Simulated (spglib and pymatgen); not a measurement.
Total pair distribution g(r) of the ideal crystal, all pairs weighted alike, broadened by a Gaussian of σ = 0.08 Å:

```csv
r (Å),g(r)
2.4,0.00
2.5,0.01
2.6,0.20
2.7,0.76
2.8,1.01
2.9,2.51
3.0,3.14
3.1,0.93
3.2,0.06
3.3,0.00
3.4,0.10
3.5,0.80
3.6,1.91
3.7,2.96
3.8,4.30
3.9,3.41
4.0,2.14
4.1,0.91
4.2,0.31
4.3,0.06
4.4,0.14
4.5,0.30
4.6,0.14
4.7,0.01
4.8,0.00
4.9,0.00
5.0,0.03
5.1,0.27
5.2,0.91
5.3,1.86
5.4,2.03
5.5,1.68
5.6,1.32
5.7,0.86
5.8,0.50
5.9,0.35
6.0,0.89
```

**Question.** Which structure gives this pair distribution?
A. La3Ru, Pnma (No. 62), a = 7.3888 Å, b = 10.1419 Å, c = 6.6049 Å, α = β = γ = 90.00°
B. Si3Ru5, Pbam (No. 55), a = 5.2466 Å, b = 9.7820 Å, c = 4.0225 Å, α = β = γ = 90.00°
C. SiRu2, Pnma (No. 62), a = 5.2735 Å, b = 4.0101 Å, c = 7.3978 Å, α = β = γ = 90.00°
D. La2O3, P-3m1 (No. 164), a = b = 3.9308 Å, c = 6.1120 Å, α = β = 90.00°, γ = 120.00°

**Answer.** A, La3Ru, Pnma (No. 62), a = 7.3888 Å, b = 10.1419 Å, c = 6.6049 Å, α = β = γ = 90.00°

Other candidates: La2O3, DFT-relaxed, Materials Project mp-1968; Si3Ru5, DFT-relaxed, Materials Project mp-1105935; SiRu2, DFT-relaxed, Materials Project mp-10025.

The structure is the DFT-relaxed one (GGA, GGA+U or r2SCAN) of Materials Project entry mp-1189592. Analysis: spglib and pymatgen, 0.01 Å.
